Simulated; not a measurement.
**A single-molecule junction: imidazolate, between Cu atomic chains**

Wanted: the relaxed junction, T(E), conductance and thermopower.

Main program and level: unnamed code; DFT PBE, plane waves, PAW; relaxation of a junction, electrodes held but for their tips, in the first sound run; inputs show where later runs differ.

## 1. Starting point

The cell holds 20 atoms: 12 Cu, 2 N, 3 C and 3 H. Cell: a = 10.470 Å, b = 7.000 Å, c = 31.418 Å, α = 90.0°, β = 90.0°, γ = 90.0°. Electrodes: Cu atomic chain; the apex atoms were set 6.118 Å apart; the free molecule is c1c[nH]cn1. Regions: lower lead, 6 atoms (6 Cu); bridge, 8 atoms (2 N, 3 C and 3 H); upper lead, 6 atoms (6 Cu). Vacuum lies along a and b. The structure is stacked along c, and the current runs across the ab planes.

## 2. Relaxing the junction

The bridge and the electrodes' tips relax, while 8 atoms stay at the lead's spacing, so that the ends still repeat as a lead. A lower cutoff serves here, since only the geometry is wanted.

Contents of input.yaml:

```yaml
crystal:
  lattice:
    - [10.47, 0.0, 0.0]
    - [0.0, 7.0, 0.0]
    - [0.0, 0.0, 31.4178653107]
  atoms:
    - { symbol: Cu, position: [0.421448811, 0.500000079, 0.0] }
    - { symbol: Cu, position: [0.421448811, 0.500000079, 0.073206756] }
    - { symbol: Cu, position: [0.421448811, 0.500000079, 0.146413512] }
    - { symbol: Cu, position: [0.421448811, 0.500000079, 0.219620268] }
    - { symbol: Cu, position: [0.421448811, 0.500000079, 0.292827024] }
    - { symbol: Cu, position: [0.421448811, 0.500000079, 0.36603378] }
    - { symbol: "N", position: [0.486447974, 0.500000092, 0.424501789] }
    - { symbol: C, position: [0.413873874, 0.500000034, 0.460630997] }
    - { symbol: "N", position: [0.485314126, 0.500000047, 0.494981113] }
    - { symbol: C, position: [0.608804605, 0.500000035, 0.480475824] }
    - { symbol: C, position: [0.611792318, 0.500000146, 0.436731321] }
    - { symbol: H, position: [0.310569336, 0.499999993, 0.459913164] }
    - { symbol: H, position: [0.68881103, 0.499999854, 0.502293444] }
    - { symbol: H, position: [0.689430664, 0.50000012, 0.414080588] }
    - { symbol: Cu, position: [0.421448811, 0.500000079, 0.560759464] }
    - { symbol: Cu, position: [0.421448811, 0.500000079, 0.63396622] }
    - { symbol: Cu, position: [0.421448811, 0.500000079, 0.707172976] }
    - { symbol: Cu, position: [0.421448811, 0.500000079, 0.780379732] }
    - { symbol: Cu, position: [0.421448811, 0.500000079, 0.853586488] }
    - { symbol: Cu, position: [0.421448811, 0.500000079, 0.926793244] }
kpoints:
  mp_grid: { grid: [1, 1, 1] }
scf:
  occupations: { method: fermi_dirac, width: 0.1 }
hamiltonian:
  xc: pbe
relax:
  constraints: [{ sites: [0, 1, 2, 3, 16, 17, 18, 19] }]
  f_tol: 0.07
  max_steps: 30
basis:
  ecutwfc: "340 eV"
```

Started as:

```sh
$ dft run input.yaml --threads 8 --pin off --max-ram 16384MiB --backend cpu --events-out ev --progress --plain --runs-dir out
```

Numbers of over 12 decimals in the logs are rounded to 6 here.

The log of the run:

```text
Warning: the atoms were moved onto the symmetric positions of the space group found under crystal.symmetry.tolerance 1.0e-5 (fractional; no operation is sought that the atoms, as they stand in a round, miss by more than twice it, and no atom is moved by as much as it), and the run uses the moved positions. Before a round's move an operation carried an atom to 2.93e-6 Å from where it should land, the largest such dist [...]
Warning: basis.ecutwfc = 340 eV is below the records' recommended 420 eV, and the density's cutoff is lower with it unless basis.ecutrho_ratio is high enough to keep the records' density cutoff: compare with a run at a higher cutoff
Engine: dft, x86_64-unknown-linux-gnu
Pseudopotentials: kind: paw
Pseudopotential: Cu, paw, valence charge 19, recommended cutoff 420 eV (normal), Cu.paw
Pseudopotential: N, paw, valence charge 5, recommended cutoff 420 eV (normal), N.paw
Pseudopotential: C, paw, valence charge 4, recommended cutoff 420 eV (normal), C.paw
Pseudopotential: H, paw, valence charge 1, recommended cutoff 420 eV (normal), H.paw
Functional definition: PBE
  parameter kappa = 0.804
  parameter beta = 0.066725
  exchange = pbe_x(kappa = kappa, mu = beta*pi^2/3)
  correlation = pbe_c(beta = beta)
Crystal: 20 atoms, lattice volume = 2302.615 Å³
Basis set: ecut = 340 eV, 32773 PW (Γ), exchange–correlation on 128×90×384 points (8 copies of the dense FFT grid, shifted against one another)
Bands: 152, of which v1, the nominal top of the filled ones, is band 127 counted from 1 (126 counted from 0)
Symmetry: 2 space group operations
Space group: Pm (ITA 6), of the structure as read, at distance tolerance 1.3e-4 Å
k-points: 1
Non-local potential: Cu, projectors of the file, l = 0: 3, l = 1: 2, l = 2: 3, l = 3: 1
Non-local potential: N, projectors of the file, l = 0: 2, l = 1: 2, l = 2: 1
Non-local potential: C, projectors of the file, l = 0: 2, l = 1: 2, l = 2: 1
Non-local potential: H, projectors of the file, l = 0: 2, l = 1: 1
PAW form: soft (Blöchl's): semilocal exchange-correlation on the pseudo side does not see the compensation charge
PAW one-centre angular grid: Cu, 590 points (default); XC on 64 Gauss nodes
PAW one-centre angular grid: N, 110 points (default); XC on 64 Gauss nodes
PAW one-centre angular grid: C, 110 points (default); XC on 64 Gauss nodes
PAW one-centre angular grid: H, 110 points (default); XC on 64 Gauss nodes
Initial density: superposition of atomic densities (neutral atoms: chi_scale 0, normalization atom), corrected by the library's trained network
Initial wavefunctions: pseudopotential atomic-orbital guess
Functional: x = pbe(κ = 0.804, μ = 0.219515), c = pbe(β = 0.066725)
SCF iter   1: F=—  HF=-81046.838055 eV  |F-HF|=—  |Δ(HF+E_count)|=         —  Δρ=3.04e-3  dr2=4.19e-1  ethr=1.77e-3  ⟨swp⟩=8.0  Hψ=691  notcnv=0  defer=1
preconditioner: auto → LDOS  [insulator: Δε(μ)=0.332 eV  Ē_g=5.707 eV  σ=0.100 eV  W_gap=0.68  n_scr=240 (ndim 8)  ℏωp=9.6 eV  f_vac=0.777  D(μ)=14.36/eV (n_scr^D=38)  ε∞_Penn≈3.8  β→1.0]
SCF iter   2: F=—  HF=-81046.913594 eV  |F-HF|=—  |Δ(HF+E_count)|=   7.55e-2  Δρ=6.29e-3  dr2=9.33e-1  ethr=1.66e-4  ⟨swp⟩=3.0  Hψ=274  notcnv=0  defer=13
SCF iter   3: F=—  HF=-81046.793557 eV  |F-HF|=—  |Δ(HF+E_count)|=   1.20e-1  Δρ=3.16e-3  dr2=1.72e-1  ethr=1.66e-4  ⟨swp⟩=2.0  Hψ=266  notcnv=0  defer=13
SCF iter   4: F=—  HF=-81046.784917 eV  |F-HF|=—  |Δ(HF+E_count)|=   8.64e-3  Δρ=1.01e-3  dr2=3.23e-2  ethr=6.78e-5  ⟨swp⟩=2.0  Hψ=204  notcnv=0  defer=13
SCF iter   5: F=—  HF=-81046.781212 eV  |F-HF|=—  |Δ(HF+E_count)|=   3.70e-3  Δρ=3.71e-4  dr2=7.59e-3  ethr=1.28e-5  ⟨swp⟩=2.0  Hψ=200  notcnv=0  defer=13
SCF iter   6: F=—  HF=-81046.781494 eV  |F-HF|=—  |Δ(HF+E_count)|=   2.82e-4  Δρ=2.89e-4  dr2=1.80e-3  ethr=3.00e-6  ⟨swp⟩=2.0  Hψ=215  notcnv=0  defer=13
SCF iter   7: F=—  HF=-81046.781790 eV  |F-HF|=—  |Δ(HF+E_count)|=   2.96e-4  Δρ=2.17e-4  dr2=1.03e-3  ethr=7.10e-7  ⟨swp⟩=2.0  Hψ=251  notcnv=0  defer=13
SCF iter   8: F=—  HF=-81046.781830 eV  |F-HF|=—  |Δ(HF+E_count)|=   3.95e-5  Δρ=1.01e-4  dr2=2.75e-4  ethr=4.06e-7  ⟨swp⟩=2.0  Hψ=207  notcnv=0  defer=13
SCF iter   9: F=—  HF=-81046.781993 eV  |F-HF|=—  |Δ(HF+E_count)|=   1.63e-4  Δρ=6.51e-5  dr2=9.90e-5  ethr=1.09e-7  ⟨swp⟩=2.0  Hψ=212  notcnv=0  defer=13
SCF iter  10: F=-81046.782050 eV  HF=-81046.782047 eV  |F-HF|=3.27e-6  |Δ(HF+E_count)|=   5.36e-5  Δρ=3.91e-5  dr2=3.52e-5  ethr=3.91e-8  ⟨swp⟩=3.0  Hψ=360  notcnv=0
SCF 1 converged in 10 iterations: F = -81046.782050 eV  dr2 = 3.52e-5
  greatest PAW one-centre occupation: 1.000 electrons in one spin orbital (limit 2), on the Cu atom at site 14 (counted from 0), in its partial waves of l = 0
relax step   1: F+E_penalty+E_count = -81046.78204998 eV  Δ(F+E_penalty+E_count) = +0.000e0 eV  max|allowed force component| = 2.262e0 eV/Å  Δτ_max = 0.0000 Å  (10 SCF iters, dr2 threshold 1.00e-4 eV, accepted)
Initial density: handed on by an earlier stage of this run
Initial wavefunctions: those handed on with the density
iter 1 solved again at ethr=7.73e-5 eV; its pass at ethr=3.10e-3 eV (dr2=1.96e-1 eV) is discarded
SCF iter   1: F=—  HF=-81047.089406 eV  |F-HF|=—  |Δ(HF+E_count)|=         —  Δρ=4.01e-3  dr2=1.80e-1  ethr=7.73e-5  ⟨swp⟩=2.0  Hψ=504  notcnv=0  defer=13
preconditioner: auto → LDOS  [insulator: Δε(μ)=0.322 eV  Ē_g=5.915 eV  σ=0.100 eV  W_gap=0.66  n_scr=240 (ndim 8)  ℏωp=9.7 eV  f_vac=0.781  D(μ)=13.77/eV (n_scr^D=38)  ε∞_Penn≈3.7  β→1.0]
SCF iter   2: F=—  HF=-81047.069393 eV  |F-HF|=—  |Δ(HF+E_count)|=   2.00e-2  Δρ=1.21e-3  dr2=4.93e-2  ethr=7.12e-5  ⟨swp⟩=3.0  Hψ=254  notcnv=0  defer=13
SCF iter   3: F=—  HF=-81047.063899 eV  |F-HF|=—  |Δ(HF+E_count)|=   5.49e-3  Δρ=1.64e-3  dr2=5.06e-2  ethr=1.95e-5  ⟨swp⟩=3.0  Hψ=294  notcnv=0  defer=13
SCF iter   4: F=—  HF=-81047.057690 eV  |F-HF|=—  |Δ(HF+E_count)|=   6.21e-3  Δρ=4.00e-4  dr2=6.67e-3  ethr=1.95e-5  ⟨swp⟩=2.0  Hψ=228  notcnv=0  defer=13
SCF iter   5: F=—  HF=-81047.059116 eV  |F-HF|=—  |Δ(HF+E_count)|=   1.43e-3  Δρ=6.64e-4  dr2=8.02e-3  ethr=2.64e-6  ⟨swp⟩=2.0  Hψ=215  notcnv=0  defer=13
SCF iter   6: F=—  HF=-81047.058732 eV  |F-HF|=—  |Δ(HF+E_count)|=   3.84e-4  Δρ=1.85e-4  dr2=8.80e-4  ethr=2.64e-6  ⟨swp⟩=2.0  Hψ=202  notcnv=0  defer=13
SCF iter   7: F=—  HF=-81047.059137 eV  |F-HF|=—  |Δ(HF+E_count)|=   4.05e-4  Δρ=7.58e-5  dr2=1.65e-4  ethr=3.48e-7  ⟨swp⟩=2.0  Hψ=161  notcnv=0  defer=13
SCF iter   8: F=—  HF=-81047.059316 eV  |F-HF|=—  |Δ(HF+E_count)|=   1.79e-4  Δρ=5.55e-5  dr2=7.37e-5  ethr=6.51e-8  ⟨swp⟩=2.0  Hψ=185  notcnv=0  defer=13
[...]
SCF iter   4: F=—  HF=-81046.947787 eV  |F-HF|=—  |Δ(HF+E_count)|=   5.32e-2  Δρ=2.74e-3  dr2=1.94e-1  ethr=2.20e-4  ⟨swp⟩=1.0  Hψ=139  notcnv=0  defer=13
SCF iter   5: F=—  HF=-81046.944321 eV  |F-HF|=—  |Δ(HF+E_count)|=   3.47e-3  Δρ=1.68e-3  dr2=6.72e-2  ethr=7.66e-5  ⟨swp⟩=2.0  Hψ=179  notcnv=0  defer=13
SCF iter   6: F=—  HF=-81046.954719 eV  |F-HF|=—  |Δ(HF+E_count)|=   1.04e-2  Δρ=7.72e-4  dr2=1.77e-2  ethr=2.66e-5  ⟨swp⟩=2.0  Hψ=154  notcnv=0  defer=13
SCF iter   7: F=—  HF=-81046.962268 eV  |F-HF|=—  |Δ(HF+E_count)|=   7.55e-3  Δρ=2.97e-4  dr2=2.45e-3  ethr=7.00e-6  ⟨swp⟩=2.0  Hψ=207  notcnv=0  defer=13
SCF iter   8: F=—  HF=-81046.963837 eV  |F-HF|=—  |Δ(HF+E_count)|=   1.57e-3  Δρ=1.57e-4  dr2=8.92e-4  ethr=9.67e-7  ⟨swp⟩=2.0  Hψ=216  notcnv=0  defer=13
SCF iter   9: F=—  HF=-81046.965369 eV  |F-HF|=—  |Δ(HF+E_count)|=   1.53e-3  Δρ=1.28e-4  dr2=4.48e-4  ethr=3.53e-7  ⟨swp⟩=2.0  Hψ=223  notcnv=0  defer=13
SCF iter  10: F=—  HF=-81046.965674 eV  |F-HF|=—  |Δ(HF+E_count)|=   3.05e-4  Δρ=6.17e-5  dr2=1.07e-4  ethr=1.77e-7  ⟨swp⟩=2.0  Hψ=187  notcnv=0  defer=13
SCF iter  11: F=-81046.965728 eV  HF=-81046.965731 eV  |F-HF|=2.93e-6  |Δ(HF+E_count)|=   5.72e-5  Δρ=3.90e-5  dr2=4.40e-5  ethr=3.95e-8  ⟨swp⟩=2.0  Hψ=409  notcnv=0
SCF 3 converged in 11 iterations: F = -81046.965728 eV  dr2 = 4.40e-5
  greatest PAW one-centre occupation: 1.000 electrons in one spin orbital (limit 2), on the Cu atom at site 16 (counted from 0), in its partial waves of l = 0
relax step   3: F+E_penalty+E_count = -81046.96572823 eV  Δ(F+E_penalty+E_count) = +9.364e-2 eV  max|allowed force component| = 3.177e0 eV/Å  Δτ_max = 0.1986 Å  (11 SCF iters, dr2 threshold 1.00e-4 eV, rejected (line search))
[...]
relax step   4: F+E_penalty+E_count = -81047.20263472 eV  Δ(F+E_penalty+E_count) = -1.433e-1 eV  max|allowed force component| = 2.747e-1 eV/Å  Δτ_max = 0.0965 Å  (16 SCF iters, accepted)
[...]
relax step   5: F+E_penalty+E_count = -81047.23383905 eV  Δ(F+E_penalty+E_count) = -3.120e-2 eV  max|allowed force component| = 1.853e-1 eV/Å  Δτ_max = 0.1000 Å  (13 SCF iters, accepted)
[...]
relax step   6: F+E_penalty+E_count = -81047.28465175 eV  Δ(F+E_penalty+E_count) = -5.081e-2 eV  max|allowed force component| = 1.776e-1 eV/Å  Δτ_max = 0.1500 Å  (14 SCF iters, accepted)
[...]
relax step   7: F+E_penalty+E_count = -81047.34219439 eV  Δ(F+E_penalty+E_count) = -5.754e-2 eV  max|allowed force component| = 8.960e-2 eV/Å  Δτ_max = 0.1953 Å  (10 SCF iters, dr2 threshold 1.44e-5 eV, accepted)
[...]
relax step   8: F+E_penalty+E_count = -81047.36315337 eV  Δ(F+E_penalty+E_count) = -2.096e-2 eV  max|allowed force component| = 2.793e-1 eV/Å  Δτ_max = 0.1532 Å  (13 SCF iters, accepted)
[...]
relax step   9: F+E_penalty+E_count = -81047.36553322 eV  Δ(F+E_penalty+E_count) = -2.380e-3 eV  max|allowed force component| = 4.084e-2 eV/Å  Δτ_max = 0.0352 Å  (7 SCF iters, dr2 threshold 1.99e-5 eV, accepted)
iter 1 solved again at ethr=1.70e-9 eV; its pass at ethr=3.10e-3 eV (dr2=4.30e-6 eV) is discarded
SCF iter   1: F=—  HF=-81047.365447 eV  |F-HF|=—  |Δ(HF+E_count)|=         —  Δρ=1.26e-5  dr2=4.30e-6  ethr=1.70e-9  ⟨swp⟩=1.0  Hψ=360  notcnv=0  defer=13
preconditioner: auto → LDOS  [insulator: Δε(μ)=0.407 eV  Ē_g=5.903 eV  σ=0.100 eV  W_gap=0.74  n_scr=240 (ndim 8)  ℏωp=9.7 eV  f_vac=0.779  D(μ)=11.37/eV (n_scr^D=28)  ε∞_Penn≈3.7  β→1.0]
SCF iter   2: F=—  HF=-81047.365536 eV  |F-HF|=—  |Δ(HF+E_count)|=   8.88e-5  Δρ=9.72e-6  dr2=2.03e-6  ethr=1.70e-9  ⟨swp⟩=2.0  Hψ=214  notcnv=0  defer=13
SCF iter   3: F=—  HF=-81047.365537 eV  |F-HF|=—  |Δ(HF+E_count)|=   9.89e-7  Δρ=1.24e-5  dr2=2.68e-6  ethr=8.02e-10  ⟨swp⟩=2.0  Hψ=255  notcnv=0  defer=13
SCF iter   4: F=—  HF=-81047.365537 eV  |F-HF|=—  |Δ(HF+E_count)|=   9.85e-8  Δρ=2.73e-6  dr2=1.97e-7  ethr=8.02e-10  ⟨swp⟩=2.0  Hψ=206  notcnv=0  defer=13
SCF iter   5: F=-81047.365537 eV  HF=-81047.365537 eV  |F-HF|=2.77e-8  |Δ(HF+E_count)|=   2.22e-7  Δρ=1.60e-6  dr2=5.48e-8  ethr=3.95e-11  ⟨swp⟩=4.0  Hψ=465  notcnv=0
SCF 10 converged in 5 iterations: F = -81047.365537 eV  dr2 = 5.48e-8
relax step  10: F+E_penalty+E_count = -81047.36553694 eV  Δ(F+E_penalty+E_count) = -3.718e-6 eV  max|allowed force component| = 4.080e-2 eV/Å  Δτ_max = 0.0000 Å  (5 SCF iters, accepted)
SCF converged after 5 iterations
Free energy (F): -81047.365537 eV
Harris-Foulkes:  -81047.365537 eV  (|F-HF|=2.77e-8)
Internal energy: -81046.904758 eV  (E = F + TS)
E sigma→0 (E₀):  -81047.135148 eV
Entropy (-TS):   -0.460779 eV (-23.039 meV/atom)
Fermi energy:    -3.499516 eV
--- Per-component energies (eV) ---
  E_band       = -8801.102041
  E_kinetic    = 4168.633123
  E_local      = -123630.996316  (includes V_loc(G=0)·N_el)
  E_nonlocal   = 5012.280511
  E_hartree    = 56543.908146
  E_xc         = -1318.407729
  E_vxc        = -1686.359537  (∫ρ·V_xc dr)
  E_paw        = -20651.539261  (= ΣΔE_a)
  E_vpaw       = -5752.532274  (= ΣTr[D̂ρ^β])
  E_aug_tail   = 0.001277  (compensation charges beyond the density's cutoff)
  E_ewald      = -1170.784511
  E_smearing   = -0.460779  (= −TS)
  E_closure    = 0.000000  (closes the sum)
  Σ components = -81047.365537   (vs F -81047.365537, Δ=0.00e0)
--- Forces (eV/Å), atoms counted from 1 ---
  atom   1  Cu    -0.00341801     0.00000000     0.08760454
  atom   2  Cu     0.00456863    -0.00000000    -0.08698929
  atom   3  Cu     0.03413147    -0.00000000     0.11309023
  atom   4  Cu    -0.04373068     0.00000000     0.51372044
  atom   5  Cu     0.00201758    -0.00000000     0.00221339
  atom   6  Cu     0.00282870    -0.00000000    -0.00005884
  atom   7  N     -0.00778853     0.00000000     0.02205697
  atom   8  C     -0.00079471     0.00000000     0.00161844
  atom   9  N     -0.01576234     0.00000000    -0.02162829
  atom  10  C      0.01000166    -0.00000000     0.03693787
  atom  11  C      0.01033947    -0.00000000    -0.04079678
  atom  12  H      0.02125504    -0.00000000     0.00104319
  atom  13  H     -0.00568119     0.00000000    -0.00211505
  atom  14  H     -0.00681402     0.00000000     0.00552738
  atom  15  Cu     0.00404064    -0.00000000     0.00165216
  atom  16  Cu     0.00229107    -0.00000000    -0.00021160
  atom  17  Cu    -0.04219949     0.00000000    -0.51910108
  atom  18  Cu     0.03292103    -0.00000000    -0.11416874
  atom  19  Cu     0.00493479    -0.00000000     0.08730847
  atom  20  Cu    -0.00325553     0.00000000    -0.08772637
  max |Σ_I F_I| component: 1.14e-4 eV/Å
--- Relaxed structure (10 steps of the walk, 9 accepted, 0 SCFs on fresh bases) ---
  F+E_penalty+E_count = -81047.36553694 eV   max|allowed force component| = 4.080e-2 eV/Å
  atoms:
    - { symbol: Cu, position: [0.421449, 0.500000, 0.0] }
    - { symbol: Cu, position: [0.421449, 0.500000, 0.073206756] }
    - { symbol: Cu, position: [0.421449, 0.500000, 0.146413512] }
    - { symbol: Cu, position: [0.421449, 0.500000, 0.219620268] }
    - { symbol: Cu, position: [0.491975, 0.500000, 0.293524] }
    - { symbol: Cu, position: [0.439168, 0.500000, 0.367721] }
    - { symbol: N, position: [0.477987, 0.500000, 0.427340] }
    - { symbol: C, position: [0.406066, 0.500000, 0.463237] }
    - { symbol: N, position: [0.478076, 0.500000, 0.499120] }
    - { symbol: C, position: [0.603515, 0.500000, 0.485056] }
    - { symbol: C, position: [0.603465, 0.500000, 0.441375] }
    - { symbol: H, position: [0.302333, 0.500000, 0.463246] }
    - { symbol: H, position: [0.683337, 0.500000, 0.507087] }
    - { symbol: H, position: [0.683221, 0.500000, 0.419313] }
    - { symbol: Cu, position: [0.439104, 0.500000, 0.558736] }
    - { symbol: Cu, position: [0.491079, 0.500000, 0.633055] }
    - { symbol: Cu, position: [0.421449, 0.500000, 0.707172976] }
    - { symbol: Cu, position: [0.421449, 0.500000, 0.780379732] }
    - { symbol: Cu, position: [0.421449, 0.500000, 0.853586] }
    - { symbol: Cu, position: [0.421449, 0.500000, 0.926793244] }
```

Elapsed: 63 s, on 8 threads of Intel Xeon Platinum 8488C (Sapphire Rapids), shared host; peak memory 1.4 GiB; 6.2 min of CPU time.

This run has no spin polarisation although its electron count is odd.

Step by step:

```
step  energy less that of the first step (eV)  largest force component (eV/Å)
   1                                   0.0000                          2.2617
   2                                  -0.2773                          1.5062
   3                                  -0.1837                          3.1765
   4                                  -0.4206                          0.2747
   5                                  -0.4518                          0.1853
   6                                  -0.5026                          0.1776
   7                                  -0.5601                          0.0896
   8                                  -0.5811                          0.2793
   9                                  -0.5835                          0.0408
  10                                  -0.5835                          0.0408
```

Relaxation step 3 was tried and not accepted.

Forces are held to the 2 operations that the run works with; a distortion that breaks them can't arise in this run.

The atoms that moved most (Å):

```
atom      dx     dy      dz  length
 Cu5   0.738  0.000   0.022   0.739
Cu16   0.729  0.000  -0.029   0.730
Cu15   0.185  0.000  -0.064   0.195
 Cu6   0.186  0.000   0.053   0.193
 H14  -0.065  0.000   0.164   0.177
 C11  -0.087  0.000   0.146   0.170
 H13  -0.057  0.000   0.151   0.161
 C10  -0.055  0.000   0.144   0.154
```

Numbers from this step:

```
energy at zero smearing : -81047.1351 eV
```

The largest force component on a free atom ends at 0.041 eV/Å, under the limit of 0.07. The apex atoms end 6.00 Å apart, and their nearest bridge atoms lie at 1.92 Å (Cu–N) and 1.92 Å (Cu–N).

(Part 1 of 3 ends here.)

[Logs are printed without paths, hosts, clocks, repeated set-up lines and the standing remarks that a program may print on its own settings, such as how far it seeks lower states.]

[Hosts, paths, dates, database ids (printed as entryN), source tags and the programs' standing remarks are cut or masked in the printed files.]
